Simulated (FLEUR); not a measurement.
# Ce2SeN2: which magnetic order is lowest, part 3 of 3

Wanted: the moments of Ce2SeN2 and the energy of each order that was tried.

FLEUR MaX-R8.1; PBE with U = 6 eV on Ce f; all-electron FLAPW, Dirac cores, scalar-relativistic bands.

So far. Step 2 (Start 1: ferro ++): After 36 cycles the seed has died away: no moment is left. Step 3 (Order 2, typed as antiferro +-): It ends in the same state without moments as the first start; the 0.077 meV a seeded atom between them is numerical noise.

**4. A faulty input**

A slip in the input shows what the program catches and what it lets pass.

inp.xml reads:

```
<?xml version="1.0" encoding="UTF-8" standalone="no"?>
<fleurInput fleurInputVersion="0.39">
   <comment>
      Ce2SeN2
   </comment>
   <calculationSetup>
      <cutoffs Kmax="3.95" Gmax="11.9" GmaxXC="11.9" numbands="0"/>
      <scfLoop itmax="60" minDistance="0.0001" maxIterBroyd="15" imix="straight" alpha="0.003" precondParam="0.0" spinf="2.0" sdNocoIR="T"/>
      <coreElectrons ctail="T" frcor="F" kcrel="0" coretail_lmax="0"/>
      <xcFunctional name="pbe" relativisticCorrections="F"/>
      <magnetism jspins="2"/>
      <soc l_soc="F" theta="0.0" phi="0.0" spav="F"/>
      <expertModes spex="0" secvar="F"/>
      <geometryOptimization l_f="F" forcealpha="1.0" forcemix="BFGS" epsdisp="0.00001" epsforce="0.00001"/>
      <ldaU l_linMix="F" mixParam="0.05" spinf="1.0"/>
   </calculationSetup>
   <cell>
      <bzIntegration valenceElectrons="50.0" mode="hist" fermiSmearingEnergy="0.00293995">
         <kPointListSelection listName="default-1"/>
         <xi:include xmlns:xi="http://www.w3.org/2001/XInclude" href="kpts.xml"> </xi:include>
      </bzIntegration>
      <xi:include xmlns:xi="http://www.w3.org/2001/XInclude" href="sym.xml"> </xi:include>
      <bulkLattice scale="1.0">
         <bravaisMatrix>
            <row-1>    7.4240544257423782    -0.0000000000377945     0.0000000000000000</row-1>
            <row-2>   -3.7120272128522918     6.4294197317904844     0.0000000000000000</row-2>
            <row-3>    0.0000000000000000     0.0000000000000000    13.1949246226793537</row-3>
         </bravaisMatrix>
      </bulkLattice>
   </cell>
   <atomSpecies>
      <species name="Cerium (Ce1.000" element="Ce" atomicNumber="58">
         <mtSphere radius="2.69" gridPoints="889" logIncrement="0.015"/>
         <atomicCutoffs lmax="10" lnonsphr="8"/>
         <electronConfig flipSpins="F">
            <coreConfig>(1s1/2) (2s1/2) (2p1/2) (2p3/2) (3s1/2) (3p1/2) (3p3/2) (4s1/2) (3d3/2) (3d5/2) (4p1/2) (4p3/2) (4d3/2) (4d5/2)</coreConfig>
            <valenceConfig>(5s1/2) (5p1/2) (5p3/2) (6s1/2) (5d3/2) (5d5/2) (4f5/2) (4f7/2)</valenceConfig>
            <stateOccupation state="(5d3/2)" spinUp="0.2" spinDown="0.2"/>
            <stateOccupation state="(5d5/2)" spinUp="0.3" spinDown="0.3"/>
            <stateOccupation state="(4f5/2)" spinUp="0.4285714285714" spinDown="0.0"/>
            <stateOccupation state="(4f7/2)" spinUp="0.5714285714286" spinDown="0.0"/>
         </electronConfig>
         <energyParameters s="6" p="6" d="5" f="4"/>
         <ldaU l="3" U="6.0" J="0.0" l_amf="F"/>
         <lo type="SCLO" l="0" n="5" eDeriv="0"/>
         <lo type="SCLO" l="1" n="5" eDeriv="0"/>
      </species>
      <species name="Selenium (Se)" element="Se" atomicNumber="34">
         <mtSphere radius="2.8" gridPoints="925" logIncrement="0.014"/>
         <atomicCutoffs lmax="10" lnonsphr="8"/>
         <electronConfig flipSpins="F">
            <coreConfig>(1s1/2) (2s1/2) (2p1/2) (2p3/2) (3s1/2) (3p1/2) (3p3/2)</coreConfig>
            <valenceConfig>(4s1/2) (3d3/2) (3d5/2) (4p1/2) (4p3/2)</valenceConfig>
            <stateOccupation state="(4p1/2)" spinUp="0.666667" spinDown="0.666667"/>
            <stateOccupation state="(4p3/2)" spinUp="1.333333" spinDown="1.333333"/>
         </electronConfig>
         <energyParameters s="4" p="4" d="3" f="4"/>
      </species>
      <species name="Nitrogen (N)" element="N" atomicNumber="7">
         <mtSphere radius="1.52" gridPoints="503" logIncrement="0.021"/>
         <atomicCutoffs lmax="6" lnonsphr="4"/>
         <electronConfig flipSpins="F">
            <coreConfig>(1s1/2)</coreConfig>
            <valenceConfig>(2s1/2) (2p1/2) (2p3/2)</valenceConfig>
            <stateOccupation state="(2p1/2)" spinUp="0.500000" spinDown="0.500000"/>
            <stateOccupation state="(2p3/2)" spinUp="1.000000" spinDown="1.000000"/>
         </electronConfig>
         <energyParameters s="2" p="2" d="3" f="4"/>
      </species>
   </atomSpecies>
   <atomGroups>
      <atomGroup species="Cerium (Ce1.000">
         <relPos label="                   1">-1.000/3.000 1.000/3.000 -.2969017300</relPos>
         <relPos label="                   2">1.000/3.000 -1.000/3.000 .2969017300</relPos>
         <force calculate="T" relaxXYZ="TTT"/>
      </atomGroup>
      <atomGroup species="Selenium (Se)">
         <relPos label="                   3">.0000000000 .0000000000 .0000000000</relPos>
         <force calculate="T" relaxXYZ="TTT"/>
      </atomGroup>
      <atomGroup species="Nitrogen (N)">
         <relPos label="                   4">-1.000/3.000 1.000/3.000 .3757005500</relPos>
         <relPos label="                   5">1.000/3.000 -1.000/3.000 -.3757005500</relPos>
         <force calculate="T" relaxXYZ="TTT"/>
      </atomGroup>
   </atomGroups>
   <output dos="F" band="F" slice="F">
      <bandDOS minEnergy="-.5*Htr" maxEnergy="0.5*Htr" sigma="0.015" storeEVData="T"/>
      <plotting iplot="0" polar="F">
         <plot TwoD="T" vec1="  1.0  0.0  0.0" vec2="  0.0  1.0  0.0" vec3="  0.0  0.0  1.0" zero="  0.0  0.0  0.0" file="plot"/>
      </plotting>
      <moessbauerParams electricFieldGradient="F" isomerShift="F" coreHyperfine="F" valenceHyperfine="F"/>
   </output>
</fleurInput>
```

crystal.txt reads:

```
Ce2SeN2
&input film=F cartesian=F /
3.92864041466  -0.00000000002  0.00000000000
-1.96432020732  3.40230240144  0.00000000000
0.00000000000  0.00000000000  6.98245341000
1.8897261246
1.0 1.0 1.0

5
58 0.66666666667  0.33333333333  0.70309827000 : 1.000
58 0.33333333333  0.66666666667  0.29690173000 : 1.000
34 0.00000000000  0.00000000000  0.00000000000
7 0.66666666667  0.33333333333  0.37570055000
7 0.33333333333  0.66666666667  0.62429945000

&kpt div1=6 div2=6 div3=6 gamma=T /
```

Command:

```bash
OMP_NUM_THREADS=1 inpgen -f crystal.txt > inpgen.log  # inp.xml is then edited as shown
OMP_NUM_THREADS=1 mpirun -n 2 fleur_MPI > fleur.log
```

The program printed:

```text
[banner, memory and clock lines left out]
Welcome to FLEUR        (www.flapw.de)
      MaX-Release 8.1          (www.max-centre.eu)

 ========== k-point set info ==========
 Selected k-point list: default-1
 k-point list type: mesh
 6 x 6 x 6
 Number of k points: 34

 [... set-up left out ...]
 Reset of history
 Iteration:     1   Distance:      26.36475319 me/bohr^3
 Invalid elements in DFT+U matrix after mixing:
 Reset of history
 Iteration:     2   Distance:      25.85194639 me/bohr^3
 Invalid elements in DFT+U matrix after mixing:
 Reset of history
 Iteration:     3   Distance:      25.33121059 me/bohr^3
 Invalid elements in DFT+U matrix after mixing:
 Reset of history
 Iteration:     4   Distance:      24.81600002 me/bohr^3
 Invalid elements in DFT+U matrix after mixing:
 Reset of history
 Iteration:     5   Distance:      24.31798799 me/bohr^3
 Invalid elements in DFT+U matrix after mixing:
 Reset of history
 Iteration:     6   Distance:      23.84428694 me/bohr^3
 Invalid elements in DFT+U matrix after mixing:
 Reset of history
 Iteration:     7   Distance:      23.39835796 me/bohr^3
 Invalid elements in DFT+U matrix after mixing:
 Reset of history
 Iteration:     8   Distance:      22.98130605 me/bohr^3
 Invalid elements in DFT+U matrix after mixing:
[... lines left out ...]
 Invalid elements in DFT+U matrix after mixing:
 Reset of history
 Iteration:    25   Distance:      17.96873868 me/bohr^3
 Invalid elements in DFT+U matrix after mixing:
 Reset of history
 Iteration:    26   Distance:      17.69798670 me/bohr^3
 Invalid elements in DFT+U matrix after mixing:
 Reset of history
 Iteration:    27   Distance:      17.42717477 me/bohr^3
 Invalid elements in DFT+U matrix after mixing:
 Reset of history
 Iteration:    28   Distance:      17.15629938 me/bohr^3
 Invalid elements in DFT+U matrix after mixing:
 Reset of history
 Iteration:    29   Distance:      16.88541510 me/bohr^3
 Invalid elements in DFT+U matrix after mixing:
 Reset of history
 Iteration:    30   Distance:      16.61462928 me/bohr^3

--- out.xml (last complete iteration) ---
<iteration numberForCurrentRun="   30" overallNumber="   30">
         [... left out ...]
         <bandgap value="0.0014946853" units="eV"/>
         <sumValenceSingleParticleEnergies value="-18.4714586529" units="Htr"/>
         <FermiEnergy value="0.2834299272" units="Htr"/>
         [... left out ...]
         <magneticMomentsInMTSpheres units="muBohr">
            <globalMagMoment atomType="1" vec="0.00000   0.00000   0.40848"/>
            <globalMagMoment atomType="2" vec="0.00000   0.00000  -0.03649"/>
            <globalMagMoment atomType="3" vec="0.00000   0.00000  -0.03801"/>
         </magneticMomentsInMTSpheres>
         [... left out ...]
         <totalEnergy value="   -20270.6616560002" units="Htr">
            <sumOfEigenvalues value="   -12395.0790776025">
               <coreElectrons value="-12376.6076189496"/>
               <valenceElectrons value="-18.4714586529"/>
            </sumOfEigenvalues>
         [... left out ...]
            <freeEnergy value="-20270.6651500948"/>
            <extrapolationTo0K value="-20270.6634030475"/>
         </totalEnergy>
         [... left out ...]
         <ldaUDensityMatrixConvergence>
            <distance spin="1" distance="1.585058"/>
            <distance spin="2" distance="0.167425"/>
         </ldaUDensityMatrixConvergence>
         <densityConvergence units="me/bohr^3">
            <chargeDensity spin="1" distance="11.9054147158"/>
            <chargeDensity spin="2" distance="7.4358958764"/>
            <overallChargeDensity distance="16.6146292840"/>
            <spinDensity distance="10.8635623915"/>
         </densityConvergence>
      </iteration>
```

Wall time 4 min (2 MPI ranks of Arm Neoverse V1, shared host); peak memory 0.2 GiB.

The run was cut off at its time limit.

The fault in the input: linear mixing far too weak.

After 30 cycles the density distance stands at 17 me/bohr³, falling at every cycle, but slowly.

Each cycle moves so little that the limit comes first; a mixer with history is the cure.

**5. The states side by side**

Free energies are divided by the number of seeded atoms.

Orders:

| start | final state | typed order kept | energy over the lowest (meV a seeded atom) | largest sphere moment (μB) | net moment (μB a primitive cell) | mesh matched | CPU time (s) |
| --- | --- | --- | --- | --- | --- | --- | --- |
| ferro ++ | non-magnetic | no | 0.07675 | 0 | 0 | yes | 553.6 |
| antiferro +- | non-magnetic | no | 0 | 0 | 0 | yes | 1378 |

**6. What came out**

* lowest state found: non-magnetic (typed antiferro +-)
* largest site spin moment: 0 μB

What this shows: The lowest state carries no moment above 0.15 μB, and no start kept one. Only 2 starts were tried; other patterns of signs, canted and longer-period orders were not.

[Logs and program files are shortened in this print: banners, set-up blocks, solver, clock and traceback lines can be left out without a mark of their own.]

[Logs are printed without paths, hosts, clocks, repeated set-up lines and the standing remarks that a program may print on its own settings, such as how far it seeks lower states.]

[Hosts, paths, dates, database ids (printed as entryN), source tags and the programs' standing remarks are cut or masked in the printed files.]

[Where a cell is said to come from a database of computed structures, the database is the Materials Project.]
